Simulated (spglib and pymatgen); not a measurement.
## SrGaGe structure problem

```cif
data_Ga4Ge4Sr4
_chemical_formula_sum 'Sr4 Ga4 Ge4'
_space_group_name_H-M_alt 'P63/mmc'
_space_group_IT_number 194
_space_group_name_Hall '-P 6c 2c'
_cell_length_a 4.25370
_cell_length_b 4.25370
_cell_length_c 19.04214
_cell_angle_alpha 90.000
_cell_angle_beta 90.000
_cell_angle_gamma 120.000
loop_
_atom_site_label
_atom_site_type_symbol
_atom_site_symmetry_multiplicity
_atom_site_Wyckoff_symbol
_atom_site_fract_x
_atom_site_fract_y
_atom_site_fract_z
_atom_site_occupancy
Sr1 Sr 2 a 0.00000 0.00000 0.00000 1
Sr2 Sr 2 b 0.00000 0.00000 0.25000 1
Ga1 Ga 4 f 0.33333 0.66667 0.14294 1
Ge1 Ge 4 f 0.66667 0.33333 0.11235 1
```

Problem. Which lines does a powder of this crystal give with Mo Kα radiation (λ = 0.71073 Å)?

Solution. Simulated powder pattern, Mo Kα, λ = 0.71073 Å (kinematic, ideal powder, no thermal factors, no anomalous dispersion; the 30 strongest lines at most, above 1 %, up to 2θ = 45°):

```
2θ (°)  I/Imax (%)          hkl
------  ----------  -----------
8.56           5.5       (0004)
12.81          4.0   (1 0 -1 3)
14.01          100   (1 0 -1 4)
15.43          4.4   (1 0 -1 5)
17.17           15       (0008)
18.69          7.8   (1 0 -1 7)
19.24           50   (1 1 -2 0)
21.09          3.3   (1 1 -2 4)
22.34          3.8   (1 0 -1 9)
23.88           24   (2 0 -2 4)
25.90           28   (1 1 -2 8)
26.22          6.2  (1 0 -1 11)
26.95          2.7   (2 0 -2 7)
28.23          8.0  (1 0 -1 12)
30.27          1.9  (1 0 -1 13)
30.84           21   (2 1 -3 4)
32.73          3.1  (2 0 -2 11)
33.32          2.7   (2 1 -3 7)
33.64          9.1   (3 0 -3 0)
34.39          4.3  (2 0 -2 12)
34.45          3.6  (1 0 -1 15)
36.58          1.9  (1 0 -1 16)
38.01          8.1   (3 0 -3 8)
38.24          3.5  (2 1 -3 11)
39.04          5.4   (2 2 -4 0)
39.70          5.3  (2 1 -3 12)
39.75          2.1  (2 0 -2 15)
41.68          7.7   (3 1 -4 4)
42.94          5.3   (2 2 -4 8)
44.52          2.7  (2 1 -3 15)
```

Structure: Materials Project mp-1102705, relaxed with DFT. (spglib and pymatgen; tolerance 0.01 Å.)
